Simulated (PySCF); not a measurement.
Gas-phase reaction: 3 Ga(CH3)2NH2 ⇌ 3 GaH + 2 C3H6 (cyclic) + 3 NH3

Energies from PySCF, thermal terms from the rigid-rotor harmonic-oscillator model, ideal gas at 1 bar. † marks an energy on the PBE0/def2-TZVP geometry and frequencies. All species are closed-shell singlets. Ga: all electrons, no relativistic terms. Ga(CH3)2NH2, GaH: computed as isolated molecules; such fragments, hydroxides, amides, oligomers or adducts are transient or little studied in the gas.

```tsv
level	ΔH°(298 K), kJ
BLYP/def2-TZVP†	650
PBE/def2-TZVP†	[?]
PBE0/def2-QZVP†	[?]
r2SCAN/def2-TZVP†	[?]
LDA/def2-TZVP†	898
ωB97M-V/def2-TZVP†	766
```

### Question
Fill in the missing entries.

### Answer

- PBE/def2-TZVP†, ΔH°(298 K), kJ: 740
- PBE0/def2-QZVP†, ΔH°(298 K), kJ: 763
- r2SCAN/def2-TZVP†, ΔH°(298 K), kJ: 836
